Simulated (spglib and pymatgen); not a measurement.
Space group P6₃ (No. 173); a = 10.330 Å, b = 10.330 Å, c = 7.526 Å, α = 90.00°, β = 90.00°, γ = 120.00°

```
atom  site  symmetry       x       y       z
----  ----  --------  ------  ------  ------
K       2b       3..  0.6667  0.3333  0.4845
As      6c         1  0.3906  0.0163  0.2538
Pb      6c         1  0.2603  0.2600  0.2499
Pb      2b       3..  0.3333  0.6667  0.4829
O       6c         1  0.1752  0.4792  0.2604
O       6c         1  0.3407  0.0881  0.4306
O       6c         1  0.3448  0.0851  0.0697
O       6c         1  0.5839  0.0963  0.2465
```

Primitive lattice vectors (Å):
```
10.3304   0.0000   0.0000
-5.1652   8.9464   0.0000
 0.0000   0.0000   7.5260
```

Q: Give the reciprocal lattice vectors (with 2π) and the volume of the Brillouin zone.

A: rows in 1/Å:
```
0.6082  0.3512  0.0000
0.0000  0.7023  0.0000
0.0000  0.0000  0.8349
```

Zone volume 0.3566 Å⁻³.

Q: Reduce the Γ-centred 4×4×4 Monkhorst–Pack mesh by symmetry and time reversal: how many points are left?

A: 12 of 64.

Q: Which high-symmetry points and path would a band plot use?

A: One answer among several that fit: the path of Hinuma et al. (seekpath, lattice type hP2): Γ–M, M–K, K–Γ, Γ–A, A–L, L–H, H–A, L–M, H–K.

```csv
point,k1,k2,k3
Γ,0.0000,0.0000,0.0000
M,0.5000,0.0000,0.0000
K,0.3333,0.3333,0.0000
A,0.0000,0.0000,0.5000
L,0.5000,0.0000,0.5000
H,0.3333,0.3333,0.5000
```

The structure is the DFT-relaxed one (GGA, GGA+U or r2SCAN) of Materials Project entry mp-1223607. Worked out with spglib and pymatgen to 0.01 Å.
